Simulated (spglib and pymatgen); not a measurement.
Input:

```
CELL_PARAMETERS angstrom
      4.16863     0.00000     0.00000
     -2.08431     3.61014     0.00000
      0.00000     0.00000    23.59955
ATOMIC_POSITIONS crystal
  Ba 0.33333 0.66667 0.89765
  Ba 0.66667 0.33333 0.10235
  Ba 0.00000 0.00000 0.22817
  Ba 0.00000 0.00000 0.77183
  Ba 0.66667 0.33333 0.56212
  Ba 0.33333 0.66667 0.43788
  Br 0.66667 0.33333 0.33329
  Br 0.33333 0.66667 0.66671
  N  0.66667 0.33333 0.83426
  N  0.33333 0.66667 0.16574
  N  0.00000 0.00000 0.50000
  Cl 0.00000 0.00000 0.00000
```

### Question
Determine the space group and list the independent atoms.

### Answer
Trigonal, point group -3m, Pearson symbol hP12; the primitive cell holds 12 atoms. Sites, in one of the equivalent choices of origin:

Space group P-3m1 (No. 164); a = b = 4.1686 Å, c = 23.5996 Å, α = β = 90.00°, γ = 120.00°

```json
[
 {"atom": "Ba", "site": "2d", "symmetry": "3m.", "x": "0.6667", "y": "0.3333", "z": "0.1024"},
 {"atom": "Ba", "site": "2c", "symmetry": "3m.", "x": "0.0000", "y": "0.0000", "z": "0.2282"},
 {"atom": "Ba", "site": "2d", "symmetry": "3m.", "x": "0.3333", "y": "0.6667", "z": "0.4379"},
 {"atom": "Br", "site": "2d", "symmetry": "3m.", "x": "0.6667", "y": "0.3333", "z": "0.3333"},
 {"atom": "N", "site": "2d", "symmetry": "3m.", "x": "0.3333", "y": "0.6667", "z": "0.1657"},
 {"atom": "N", "site": "1b", "symmetry": "-3m.", "x": "0.0000", "y": "0.0000", "z": "0.5000"},
 {"atom": "Cl", "site": "1a", "symmetry": "-3m.", "x": "0.0000", "y": "0.0000", "z": "0.0000"}
]
```

Structure: Materials Project mp-1227977, relaxed with DFT. (spglib and pymatgen; tolerance 0.01 Å.)
